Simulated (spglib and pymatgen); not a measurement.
The cell below is in an arbitrary setting: basis, origin, orientation and order of atoms are not standard.

```
LiMnVP2(O4F)2
1.0
   -6.39209    -7.87980     6.63886
   -1.85734    -2.64054     6.63886
   -3.32296     2.64054    -6.63886
F Li Mn O P V
2 1 1 8 2 1
Direct
  0.16811   0.24423   0.48463
  0.79301   0.74124   0.10066
  0.91992   0.86611   0.93143
  0.98305   0.48368   0.28079
  0.63529   0.54893   0.41611
  0.34854   0.39443   0.15108
  0.65875   0.37524   0.75021
  0.27635   0.04692   0.74820
  0.68247   0.97845   0.84663
  0.81183   0.51977   0.31462
  0.15383   0.44506   0.25157
  0.30185   0.59389   0.82153
  0.36562   0.03964   0.96479
  0.59888   0.94192   0.61710
  0.48567   0.47628   0.28657
```

### Question
Find the space group, the conventional cell and the occupied Wyckoff positions.

### Answer
Triclinic, point group 1, Pearson symbol aP15; the primitive cell holds 15 atoms. Sites, in one of the equivalent choices of origin:

Space group P1 (No. 1); a = 5.1803 Å, b = 5.2789 Å, c = 7.3822 Å, α = 108.92°, β = 104.57°, γ = 97.02°

| atom | site | symmetry | x | y | z |
|---|---|---|---|---|---|
| Li | 1a | 1 | 0.9199 | 0.5638 | 0.1730 |
| Mn | 1a | 1 | 0.5074 | 0.5007 | 0.5043 |
| V | 1a | 1 | 0.9990 | 0.9980 | 0.9938 |
| P | 1a | 1 | 0.4408 | 0.1181 | 0.7588 |
| P | 1a | 1 | 0.5552 | 0.8848 | 0.2421 |
| O | 1a | 1 | 0.2716 | 0.1352 | 0.9103 |
| O | 1a | 1 | 0.3622 | 0.8250 | 0.6021 |
| O | 1a | 1 | 0.3658 | 0.3299 | 0.6657 |
| O | 1a | 1 | 0.2421 | 0.8012 | 0.1327 |
| O | 1a | 1 | 0.7467 | 0.2074 | 0.8934 |
| O | 1a | 1 | 0.6448 | 0.6719 | 0.3354 |
| O | 1a | 1 | 0.6478 | 0.1819 | 0.3926 |
| O | 1a | 1 | 0.7198 | 0.8484 | 0.0865 |
| F | 1a | 1 | 0.1185 | 0.3156 | 0.2461 |
| F | 1a | 1 | 0.8775 | 0.6907 | 0.7520 |

Structure: Materials Project mp-777400, relaxed with DFT. Worked out with spglib and pymatgen to 0.01 Å.
